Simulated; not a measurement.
# How many bands does the GW gap of NaGeCl3 (cubic perovskite) (Pm-3m) need?

How do accuracy and time trade against each other in G0W0 on NaGeCl3 (cubic perovskite) (Pm-3m)?

Method: G0W0 on PBEsol, plane waves, PAW.

## 1. Starting point

The structure is cubic, space group Pm-3m (No. 221). Conventional cell: a = 5.132 Å, b = 5.132 Å, c = 5.132 Å, α = 90.00°, β = 90.00°, γ = 90.00°. Na has 12 Cl at 3.63 Å nearest. Nearest to Ge lie 6 Cl at 2.57 Å. Nearest to Cl lie 2 Ge at 2.57 Å. It derives from NaGeF3. Farther neighbours and most contacts between anions are not listed.

The structure was relaxed with PBEsol. The runs that relaxed it are not among those shown. The default PAW set here is soft_2. Its files were made with PBE.

## 2. 102 empty bands, screening to 48 eV

G0W0 replaces the xc potential by the self-energy, built once from these orbitals. Only a window of levels is corrected, while the sums run over the empty bands that the input names.

File input.yaml:

```yaml
crystal:
  lattice:
    - [5.1316507273, 0.0, 0.0]
    - [0.0, 5.1316507273, 0.0]
    - [0.0, 0.0, 5.1316507273]
  atoms:
    - { symbol: Na, position: [0.0, 0.0, 0.0] }
    - { symbol: Ge, position: [0.5, 0.5, 0.5] }
    - { symbol: Cl, position: [0.5, 0.5, 0.0] }
    - { symbol: Cl, position: [0.5, 0.0, 0.5] }
    - { symbol: Cl, position: [0.0, 0.5, 0.5] }
kpoints:
  mp_grid: { grid: [4, 4, 4] }
hamiltonian:
  xc: pbesol
scf:
  occupations: { method: fixed }
gw:
  n_empty_bands: 102
  ecut_chi: 48
  qp_bands: [v2, c2]
  qp_kpoints: band_edges
  screening: { model: contour_deformation }
```

Run with:

```console
> dft run input.yaml --threads 4 --pin off --max-ram 17510MiB --backend cpu --events-out ev --progress --plain --runs-dir out
```

Numbers of over 12 decimals in the logs are rounded to 6 here.

Log:

```text
Engine: dft, aarch64-unknown-linux-gnu
Pseudopotentials: kind: paw
Pseudopotential: Na, paw, valence charge 9, recommended cutoff 420 eV (normal), Na.paw
Pseudopotential: Ge, paw, valence charge 14, recommended cutoff 420 eV (normal), Ge.paw
Pseudopotential: Cl, paw, valence charge 7, recommended cutoff 420 eV (normal), Cl.paw
Functional definition: PBEsol
  exchange = pbesol_x
  correlation = pbesol_c
Crystal: 5 atoms, lattice volume = 135.136 Å³
Basis set: ecut = 420 eV, 2601 PW (Γ)
Bands: 27, of which v1, the nominal top of the filled ones, is band 22 counted from 1 (21 counted from 0)
Symmetry: 48 space group operations
Space group: Pm-3m (ITA 221), of the structure as read, at distance tolerance 5.1e-5 Å
k-points: 10 of 64
Non-local potential: Na, projectors of the file, l = 0: 3, l = 1: 2, l = 2: 1
Non-local potential: Ge, projectors of the file, l = 0: 2, l = 1: 2, l = 2: 3, l = 3: 1
Non-local potential: Cl, projectors of the file, l = 0: 2, l = 1: 2, l = 2: 2
PAW form: soft (Blöchl's): semilocal exchange-correlation on the pseudo side does not see the compensation charge
PAW frozen core: Na, regenerated for the run's functional, and the local potential with it (the file was generated under x = pbe(κ = 0.804, μ = 0.219515), c = pbe(β = 0.066725))
PAW frozen core: Ge, regenerated for the run's functional, and the local potential with it (the file was generated under x = pbe(κ = 0.804, μ = 0.219515), c = pbe(β = 0.066725))
PAW frozen core: Cl, regenerated for the run's functional, and the local potential with it (the file was generated under x = pbe(κ = 0.804, μ = 0.219515), c = pbe(β = 0.066725))
PAW one-centre angular grid: Na, 110 points (default); XC on 64 Gauss nodes
PAW one-centre angular grid: Ge, 590 points (default); XC on 64 Gauss nodes
PAW one-centre angular grid: Cl, 110 points (default); XC on 64 Gauss nodes
Initial density: superposition of atomic densities (neutral atoms: chi_scale 0, normalization atom), corrected by the library's trained network
Initial wavefunctions: pseudopotential atomic-orbital guess
Functional: x = pbesol(κ = 0.804, μ = 0.123457), c = pbesol(β = 0.046)
SCF iter   1: F=—  HF=-8917.082253 eV  |F-HF|=—  |Δ(HF+E_count)|=         —  Δρ=2.76e-3  dr2=9.93e-3  ethr=1.77e-3  ⟨swp⟩=4.5  Hψ=997  notcnv=0  defer=23
preconditioner: auto → Resta (q_TF=auto, 2.263 Å⁻¹)  ε∞=3.4  [insulator: Δε(μ)=0.340 eV  Ē_g=10.559 eV  n_scr=26 (ndim 8)  ℏωp=16.3 eV  f_vac=0.182  ε∞_Penn≈3.4]
SCF iter   2: F=—  HF=-8917.077137 eV  |F-HF|=—  |Δ(HF+E_count)|=   5.12e-3  Δρ=1.49e-3  dr2=2.96e-3  ethr=2.26e-5  ⟨swp⟩=2.3  Hψ=527  notcnv=0  defer=28
SCF iter   3: F=—  HF=-8917.076353 eV  |F-HF|=—  |Δ(HF+E_count)|=   7.84e-4  Δρ=2.98e-4  dr2=1.50e-4  ethr=6.72e-6  ⟨swp⟩=2.7  Hψ=476  notcnv=0  defer=27
SCF iter   4: F=—  HF=-8917.076316 eV  |F-HF|=—  |Δ(HF+E_count)|=   3.72e-5  Δρ=1.02e-4  dr2=3.03e-5  ethr=3.42e-7  ⟨swp⟩=2.0  Hψ=480  notcnv=0  defer=23
SCF iter   5: F=—  HF=-8917.076311 eV  |F-HF|=—  |Δ(HF+E_count)|=   5.14e-6  Δρ=7.14e-5  dr2=7.20e-6  ethr=6.89e-8  ⟨swp⟩=2.0  Hψ=480  notcnv=0  defer=11
SCF iter   6: F=—  HF=-8917.076309 eV  |F-HF|=—  |Δ(HF+E_count)|=   2.34e-6  Δρ=1.85e-5  dr2=3.51e-7  ethr=1.64e-8  ⟨swp⟩=2.0  Hψ=455  notcnv=0  defer=11
SCF iter   7: F=-8917.076308 eV  HF=-8917.076308 eV  |F-HF|=1.09e-8  |Δ(HF+E_count)|=   1.60e-7  Δρ=5.79e-6  dr2=5.64e-8  ethr=2.27e-10  ⟨swp⟩=9.0  Hψ=1089  notcnv=0
SCF 1 converged in 7 iterations: F = -8917.076308 eV  dr2 = 5.64e-8
  greatest PAW one-centre occupation: 0.999 electrons in one spin orbital (limit 2), on the Na atom at site 0 (counted from 0), in its partial waves of l = 0
NSCF: frozen V_eff on 10 k-points
G₀W₀ screening: q 1/10
[... further progress lines ...]
SCF converged after 7 iterations
Free energy (F): -8917.076308 eV
Harris-Foulkes:  -8917.076308 eV  (|F-HF|=1.09e-8)
Internal energy: -8917.076308 eV  (E = F + TS)
E sigma→0 (E₀):  -8917.076308 eV
Fermi energy:    4.559645 eV
--- Per-component energies (eV) ---
  E_band       = -513.490034
  E_kinetic    = 711.963389
  E_local      = -5097.316284  (includes V_loc(G=0)·N_el)
  E_nonlocal   = 616.243495
  E_hartree    = 2031.576053
  E_xc         = -430.741617
  E_vxc        = -477.407016  (∫ρ·V_xc dr)
  E_paw        = -4150.258220  (= ΣΔE_a)
  E_vpaw       = -330.119727  (= ΣTr[D̂ρ^β])
  E_aug_tail   = 0.000531  (compensation charges beyond the density's cutoff)
  E_ewald      = -2599.751582
  E_core_change = 1.207926  (= ΣΔE_core)
  E_smearing   = -0.000000  (= −TS)
  E_closure    = 0.000000  (closes the sum)
  Σ components = -8917.076308   (vs F -8917.076308, Δ=0.00e0)
--- Band table (eV; the first three rows and the last of 10) ---
  k-point 0: bands = [... 18 lower, 0.7175, 0.7987, 0.7987, 0.7987, 5.4249, 9.4773, 9.4773, 9.4820, ... 1 higher]
  k-point 1: bands = [... 18 lower, 0.6318, 0.7730, 0.7730, 0.9998, 6.0559, 8.0556, 8.9919, 9.3951, ... 1 higher]
  k-point 2: bands = [... 18 lower, 0.5499, 0.7768, 0.7768, 2.0470, 5.9811, 7.2385, 7.8492, 9.4480, ... 1 higher]
  k-point 9: bands = [... 18 lower, 1.3710, 1.3710, 1.3710, 4.5596, 4.9105, 4.9105, 4.9105, 6.3926, ... 1 higher]
--- G₀W₀: contour deformation, 8 samples at zero and on the imaginary axis and 2 off it, 64 q-points, 102 empty bands' worth ---
  eigenvalues of the whole cell's RPA ε∞ on this k-mesh (on a slab, of 1 + 4πα/V) = 80.2889, 80.2889, 80.2889; static W/v taken at q = 0 is 0.012455
  bands read: the sum over 124 bands ends inside a degenerate multiplet in 2 slots, whose members it reads at an even weight; the widest, k=9: bands 124 to 126 (counted from 1) at 1/3 each
  gw.qp_kpoints: band_edges: 6 of 10 stored k-points solved, in 2 passes; an edge of the gap read off the rows below is read off those points alone
    valence top: of the k-points left out ik 4 came nearest to being solved in a further pass, in band 22 (counted from 1, as in the quasiparticle table): it holds the edge there only if its correction is more favourable than any solved in that band by at least 2.170 eV; those differ by 0.855 eV
    conduction bottom: of the k-points left out ik 4 came nearest to being solved in a further pass, in band 23 (counted from 1, as in the quasiparticle table): it holds the edge there only if its correction is more favourable than any solved in that band by at least 0.529 eV; those differ by 0.376 eV
  `?` marks the rows in doubt; gw_qp.tsv's column doubts and the gw_qp event give each row's grounds
    ik  band        ε_KS         Σx   Σc(E_QP)       V_xc       Z   E_QP_lin       E_QP  E_QP is
     0    21      0.7987   -20.5629     3.7728   -16.2904  0.6831     0.2677     0.2991  root
     0    22      0.7987   -20.5629     3.7728   -16.2904  0.6831     0.2677     0.2991  root
     0    23      5.4249    -3.2881    -3.3162    -6.9058  0.7654     5.7355     5.7264  root
     0    24      9.4773    -2.7995    -3.6152    -6.7558  0.7489     9.8317     9.8184  root
     2    21      0.7768   -20.6328     3.8494   -16.2538  0.6822     0.2109     0.2472  root
     2    22      2.0470   -19.7946     2.3937   -17.3740  0.6966     2.0200     2.0201  root
     2    23      5.9811    -8.7356    -3.7418   -13.1549  0.7158     6.7407     6.6587  root ?
     2    24      7.2385    -5.5257    -3.4610    -9.5265  0.7431     7.8160     7.7783  root
     5    21      1.3618   -21.1952     3.7659   -16.9293  0.6897     0.8310     0.8620  root
     5    22      3.3371   -19.3437     1.7125   -17.7903  0.7113     3.4947     3.4963  root
     5    23      5.5168    -9.3486    -3.6001   -13.6154  0.7177     6.2596     6.1836  root ?
     5    24      5.5168    -9.3486    -3.6001   -13.6154  0.7177     6.2596     6.1836  root ?
     7    21      1.1357   -20.9365     3.8182   -16.5917  0.6868     0.5733     0.6092  root
     7    22      2.6297   -18.5553     1.7696   -16.8878  0.7053     2.7311     2.7319  root
     7    23      5.5011    -9.3563    -3.5828   -13.6030  0.7179     6.2400     6.1651  root ?
     7    24      7.1257    -3.7923    -3.4384    -7.7205  0.7545     7.6459     7.6155  root
     8    21      1.3664   -21.2056     3.7637   -16.9430  0.6898     0.8368     0.8676  root
     8    22      3.5505   -18.5817     1.3827   -17.4195  0.7131     3.7682     3.7711  root
     8    23      5.2213    -9.1920    -3.5274   -13.3665  0.7209     5.9360     5.8683  root
     8    24      5.2213    -9.1920    -3.5274   -13.3665  0.7209     5.9360     5.8683  root
     9    21      1.3710   -21.2158     3.7612   -16.9568  0.6899     0.8426     0.8733  root
     9    22      4.5596   -19.0877     1.0876   -18.3552  0.7183     4.9083     4.9147  root
     9    23      4.9105    -8.8239    -3.4995   -12.9514  0.7244     5.5992     5.5385  root
     9    24      4.9105    -8.8239    -3.4995   -12.9514  0.7244     5.5992     5.5385  root
```

Run time: 15 s. Hardware: 4 threads of Arm Neoverse V1, shared host; peak memory 0.52 GiB; 55 s of CPU time.

Numbers from this step:

```yaml
bands_summed: 124
rpa_eps_infinity_on_this_mesh_eigenvalues: 80.29, 80.29, 80.29
plane_waves_in_the_screening_matrix: 93
q_points_in_the_mesh: 64
g0w0_gap_on_the_mesh: 0.6238 eV
k_of_the_valence_top: -0.5, -0.5, -0.5
k_of_the_conduction_bottom: -0.5, -0.5, -0.5
starting_gap_on_the_mesh: 0.3509 eV
z_at_the_valence_top: 0.7183
z_at_the_conduction_bottom: 0.7244
least_direct_g0w0_gap_on_the_computed_points: 0.6238 eV
```

The gap on the mesh goes from 0.35 eV to 0.62 eV, a correction of +0.27 eV. Between the two edge states, bare exchange in place of the xc potential would open the gap by 4.86 eV, and correlation takes back 4.59 eV.

## 3. 403 empty bands, screening to 120 eV

Bands and screening cutoff are moved together, since each hides the error of the other.

Changes to input.yaml since step 2:

```diff
@@ -18,4 +18,4 @@
 gw:
-  n_empty_bands: 102
-  ecut_chi: 48
+  n_empty_bands: 403
+  ecut_chi: 120.0
   qp_bands: [v2, c2]
```

Log:

```text
[...]
Crystal: 5 atoms, lattice volume = 135.136 Å³
Basis set: ecut = 420 eV, 2601 PW (Γ)
Bands: 27, of which v1, the nominal top of the filled ones, is band 22 counted from 1 (21 counted from 0)
Symmetry: 48 space group operations
[...]
k-points: 10 of 64
[...]
SCF iter   1: F=—  HF=-8917.082253 eV  |F-HF|=—  |Δ(HF+E_count)|=         —  Δρ=2.76e-3  dr2=9.93e-3  ethr=1.77e-3  ⟨swp⟩=4.5  Hψ=997  notcnv=0  defer=23
[...]
SCF iter   7: F=-8917.076308 eV  HF=-8917.076308 eV  |F-HF|=1.09e-8  |Δ(HF+E_count)|=   1.60e-7  Δρ=5.79e-6  dr2=5.64e-8  ethr=2.27e-10  ⟨swp⟩=9.0  Hψ=1089  notcnv=0
SCF 1 converged in 7 iterations: F = -8917.076308 eV  dr2 = 5.64e-8
[...]
NSCF: frozen V_eff on 10 k-points
G₀W₀ screening: q 1/10
[... further progress lines ...]
SCF converged after 7 iterations
Free energy (F): -8917.076308 eV
[...]
Internal energy: -8917.076308 eV  (E = F + TS)
E sigma→0 (E₀):  -8917.076308 eV
Fermi energy:    4.559645 eV
[...]
--- Band table (eV; the first three rows and the last of 10) ---
  k-point 0: bands = [... 18 lower, 0.7175, 0.7987, 0.7987, 0.7987, 5.4249, 9.4773, 9.4773, 9.4820, ... 1 higher]
  k-point 1: bands = [... 18 lower, 0.6318, 0.7730, 0.7730, 0.9998, 6.0559, 8.0556, 8.9919, 9.3951, ... 1 higher]
  k-point 2: bands = [... 18 lower, 0.5499, 0.7768, 0.7768, 2.0470, 5.9811, 7.2385, 7.8492, 9.4480, ... 1 higher]
  k-point 9: bands = [... 18 lower, 1.3710, 1.3710, 1.3710, 4.5596, 4.9105, 4.9105, 4.9105, 6.3926, ... 1 higher]
[...]
0    21      0.7987   -20.5629     3.5070   -16.2904  0.6763    -0.0831     0.0332  root ?
     0    22      0.7987   -20.5629     3.5070   -16.2904  0.6763    -0.0831     0.0332  root ?
     0    23      5.4249    -3.2881    -3.4017    -6.9058  0.7640     5.6450     5.6409  root
     0    24      9.4773    -2.7995    -3.7458    -6.7558  0.7476     9.6918     9.6878  root
     2    21      0.7768   -20.6328     3.5925   -16.2538  0.6753    -0.1373    -0.0097  root ?
     2    22      2.0470   -19.7946     1.9696   -17.3740  0.6894     1.5730     1.5960  root
     2    23      5.9811    -8.7356    -4.0588   -13.1549  0.7121     6.3556     6.3417  root
     2    24      7.2385    -5.5257    -3.6290    -9.5265  0.7406     7.6242     7.6104  root
     8    21      1.3664   -21.2056     3.4808   -16.9430  0.6822     0.4603     0.5846  root ?
     8    22      3.5505   -18.5817     0.8781   -17.4195  0.7061     3.2592     3.2666  root
     8    23      5.2213    -9.1920    -3.8383   -13.3665  0.7169     5.5701     5.5574  root
     8    24      5.2213    -9.1920    -3.8383   -13.3665  0.7169     5.5701     5.5574  root
     9    21      1.3710   -21.2158     3.4778   -16.9568  0.6823     0.4658     0.5898  root ?
     9    22      4.5596   -19.0877     0.5111   -18.3552  0.7100     4.3344     4.3383  root
     9    23      4.9105    -8.8239    -3.7973   -12.9514  0.7207     5.2526     5.2408  root
     9    24      4.9105    -8.8239    -3.7973   -12.9514  0.7207     5.2526     5.2408  root
```

Run time: 2.2 min. Hardware: 4 threads; peak memory 1.6 GiB; 8.6 min of CPU time.

This step gave:

```
bands summed                                 : 425
RPA ε∞ on this mesh (eigenvalues)            : 79.08, 79.08, 79.08
plane waves in the screening matrix          : 437
q-points in the mesh                         : 64
G0W0 gap on the mesh                         : 0.9025 eV
k of the valence top                         : -0.5, -0.5, -0.5
k of the conduction bottom                   : -0.5, -0.5, -0.5
starting gap on the mesh                     : 0.3509 eV
Z at the valence top                         : 0.7100
Z at the conduction bottom                   : 0.7207
least direct G0W0 gap on the computed points : 0.9025 eV
```

Against the run with 4×4×4 mesh, 102 empty bands, screening to 48 eV, the gap moves by +0.28 eV.

## 4. Convergence and cost

Times are wall times on 4 threads of Arm Neoverse V1, shared host, good to a factor of about two.

```csv
mesh,files,frequency,bands summed,cutoff (eV),start (eV),G0W0 (eV),time,host memory (GiB)
4×4×4,default PAW,contour deformation,124,48,0.351,0.624,15 s,0.52
4×4×4,default PAW,contour deformation,425,120,0.351,0.903,2.2 min,1.6
```

How the two edges are built up, in eV (the quasiparticle level is the starting level plus Σx plus Σc less Vxc):

```csv
run,edge,start,Σx,Σc,Vxc,Z,QP
124 bands,valence top,4.56,-19.09,1.09,-18.36,0.72,4.91
124 bands,conduction bottom,4.91,-8.82,-3.50,-12.95,0.72,5.54
425 bands,valence top,4.56,-19.09,0.51,-18.36,0.71,4.34
425 bands,conduction bottom,4.91,-8.82,-3.80,-12.95,0.72,5.24
```

## 5. Results

* 124 bands, 48 eV: 0.624 eV
* 425 bands, 120 eV: 0.903 eV
* estimated limit in bands and cutoff: 1.02 eV
* mesh and start: 4×4×4, PBEsol

A line in one over the bands through the two rungs gives 1.02 eV, +0.11 eV from the top rung; with two points alone it is an unchecked estimate. The rungs stand 0.39 eV (124 bands) and 0.11 eV (425 bands) from it. From 124 to 425 bands the gap moves by +0.28 eV while the time grows 8.7-fold. Σc changes by −0.58 eV at the valence top and −0.30 eV at the conduction bottom, so both edges matter. The 4×4×4 mesh is coarse for this cell (its supercell is 21 Å along the shortest edge). The RPA ε∞ on it, from the PBEsol start, is 79.08; such meshes misread the long-range screening, most where the gap is narrow. This is the ideal cubic cell; many perovskites, halides above all, are cubic only on average, and local tilts or off-centring can widen the gap. The RPA ε∞ on this mesh reaches over 25; with a narrow direct gap a coarse mesh can overstate it, and the correction is then too small. The many-body steps are scalar-relativistic: spin-orbit coupling is not in them.

[Paths, hosts, dates, memory and timing lines, banners, echoed tables and standing remarks are left out of the program output.]

[Logs are printed without paths, hosts, clocks, repeated set-up lines and the standing remarks that a program may print on its own settings, such as how far it seeks lower states.]

[Runs of the session that timed out or met a known fault of the program may be left out.]

[Cells called generated may have been cut or substituted from an entry of the Crystallography Open Database or the Materials Project.]

[Hosts, paths, dates, database ids (printed as entryN), source tags and the programs' standing remarks are cut or masked in the printed files.]
